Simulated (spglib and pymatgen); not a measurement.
Space group Pbcm (No. 57); a = 6.2220 Å, b = 8.2928 Å, c = 8.4260 Å, α = 90.00°, β = 90.00°, γ = 90.00°

| atom | site | symmetry | x | y | z |
|---|---|---|---|---|---|
| Rb | 4d | ..m | 0.4836 | 0.3105 | 0.2500 |
| Tl | 4a | -1 | 0.0000 | 0.0000 | 0.0000 |
| F | 8e | 1 | 0.6969 | 0.0773 | 0.0672 |
| F | 4c | 2.. | 0.1412 | 0.2500 | 0.0000 |
| F | 4d | ..m | 0.1140 | 0.9749 | 0.2500 |

Question: Do the factor-group analysis of the Γ-point phonons.

Answer: Point group mmm, 24 atoms in the primitive cell, 72 modes. Γ = 8Ag + 9B1g + 7B2g + 6B3g + 9Au + 10B1u + 12B2u + 11B3u. Acoustic: B1u + B2u + B3u. IR active: 9B1u + 11B2u + 10B3u. Raman active: 8Ag + 9B1g + 7B2g + 6B3g. Silent: 9Au. (Labels as in phonopy's character tables, standard setting.)

Structure: Materials Project mp-27210, relaxed with DFT. (spglib and pymatgen; tolerance 0.01 Å.)
